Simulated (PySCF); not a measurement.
Gas-phase reaction: 4 TiCl₄ + 3 H₂O₂ ⇌ 2 TiCl₄.H₂O + 2 ClO + 2 TiCl₃OH

Method: PySCF energies (xtb for GFN2) plus ideal-gas RRHO corrections (1 bar). S°(298 K) at PBE0/def2-TZVP differs from the NASA 1993 table for H₂O₂ (-8 J/mol/K); whether the harmonic model or the table's entry is off was not settled. † marks an energy on the PBE0/def2-TZVP geometry and frequencies; other levels use their own. Open shells (unrestricted): ClO (multiplicity 2, electronic degeneracy 4); the rest are closed-shell singlets. GFN2 has no spin-polarisation term. Spin-orbit splitting is ignored; it lowers the true energy and changes the entropy of ClO. B3LYP is the form with VWN-RPA correlation. No R ln 2 is added for the mirror-image form of H₂O₂. Adducts (TiCl₄.H₂O) have no counterpoise correction, and HF, PBE, BLYP, B3LYP and PBE0 lack dispersion. TiCl₄.H₂O, TiCl₃OH: computed as isolated molecules; such fragments, hydroxides, amides, oligomers or adducts are transient or little studied in the gas. The harmonic model lacks anharmonicity and excited electronic states, which grow with temperature; levels with a mode under 35 cm⁻¹ are left out. Internal rotation in H₂O₂ is treated as a harmonic vibration of one conformer, which makes the entropy rough. Soft modes under 120 cm⁻¹ make the harmonic entropy rough for TiCl₄, TiCl₄.H₂O, TiCl₃OH. Warning, point group unlike the PBE0 one: H₂O₂, TiCl₃OH (GFN2-xTB).

ΔH° and ΔS° at 298 K: B3LYP/def2-TZVP† -204 kJ, -16 J/K; BLYP/def2-TZVP† -187 kJ, -16 J/K; GFN2-xTB -110 kJ, -60 J/K; PBE/def2-SVP -180 kJ, -36 J/K; r2SCAN/def2-TZVP† -230 kJ, -16 J/K.

Task: With the heat capacities included, give log10 K (1 bar) at 600, 800, 1000, 1200, 2000 K from B3LYP/def2-TZVP†, BLYP/def2-TZVP†, GFN2-xTB, PBE/def2-SVP, r2SCAN/def2-TZVP†.

Result: 
```tsv
T (K)	B3LYP/def2-TZVP†	BLYP/def2-TZVP†	GFN2-xTB	PBE/def2-SVP	r2SCAN/def2-TZVP†
600	17.4	16.0	6.9	14.2	19.7
800	13.3	12.3	4.8	10.6	15.1
1000	11.0	10.1	3.7	8.6	12.4
1200	9.5	8.8	3.0	7.2	10.6
2000	6.7	6.3	1.9	4.8	7.4
```
